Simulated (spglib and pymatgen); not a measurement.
A powder of Zn3Ag is hexagonal.

Simulated powder pattern, Fe Kα, λ = 1.93735 Å (kinematic, ideal powder, no thermal factors, no anomalous dispersion; the 18 strongest lines at most, above 1 %, up to 2θ = 90°):

```json
[
 {"2θ (°)": "23.53", "I/Imax (%)": "1.7"},
 {"2θ (°)": "34.21", "I/Imax (%)": "6.6"},
 {"2θ (°)": "41.36", "I/Imax (%)": "2.4"},
 {"2θ (°)": "48.13", "I/Imax (%)": "24"},
 {"2θ (°)": "50.16", "I/Imax (%)": "29"},
 {"2θ (°)": "54.72", "I/Imax (%)": "100"},
 {"2θ (°)": "66.97", "I/Imax (%)": "1.1"},
 {"2θ (°)": "70.84", "I/Imax (%)": "1.1"},
 {"2θ (°)": "72.06", "I/Imax (%)": "15"},
 {"2θ (°)": "89.87", "I/Imax (%)": "17"}
]
```

Q: Index the lines and give the lattice centring and cell parameters.

A: Centring P, a = 5.4858 Å, b = 5.4858 Å, c = 4.5705 Å, α = 90.00°, β = 90.00°, γ = 120.00°. Lines: 23.53° (1 0 -1 0), 34.21° (1 0 -1 1), 41.36° (1 1 -2 0), 48.13° (2 0 -2 0), 50.16° (0002), 54.72° (2 0 -2 1), 66.97° (1 1 -2 2), 70.84° (2 1 -3 1), 72.06° (2 0 -2 2), 89.87° (2 2 -4 0). The structure behind the pattern has space group P6₃/mmc (No. 194); the lines alone need not fix it.

Structure: Materials Project mp-1187969, relaxed with DFT. (spglib and pymatgen; tolerance 0.01 Å.)
